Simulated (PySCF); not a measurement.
Gas-phase reaction: SF₄ + 2 F → SF₆

Computed with PySCF and rigid-rotor harmonic-oscillator thermochemistry at 1 bar. Table values come from the NASA 1993 polynomials. † marks an energy on the PBE0/def2-TZVP geometry and frequencies; other levels use their own. CCSD(T) freezes the core. 6-31G* has spherical d functions here. Open shells (unrestricted): F (multiplicity 2); the rest are closed-shell singlets. Spin-orbit splitting is ignored; it lowers the true energy and changes the entropy of F. B3LYP is the form with VWN-RPA correlation. CCSD(T) isn't extrapolated to the basis-set limit. The table's entry may be an old estimate for SF₄ (not checked at source).

| level | ΔH°(298 K), kJ |
|---|---|
| table | -616.1 |
| B3LYP/6-31G* | ? |
| BLYP/def2-TZVP† | -536.8 |
| CCSD(T)/def2-SVP† | ? |
| PBE0/def2-QZVP† | ? |
| PBE0/def2-SVP† | -573.7 |
| PBE0/def2-TZVP | -594.2 |
| LDA/def2-TZVP† | -816.2 |
| ωB97M-V/def2-TZVP† | -603.9 |
| ωB97X-V/def2-TZVP† | ? |

Q: Complete the blanks.

A: 
- B3LYP/6-31G*, ΔH°(298 K), kJ: -557.9
- CCSD(T)/def2-SVP†, ΔH°(298 K), kJ: -513.2
- PBE0/def2-QZVP†, ΔH°(298 K), kJ: -591.9
- ωB97X-V/def2-TZVP†, ΔH°(298 K), kJ: -608.6
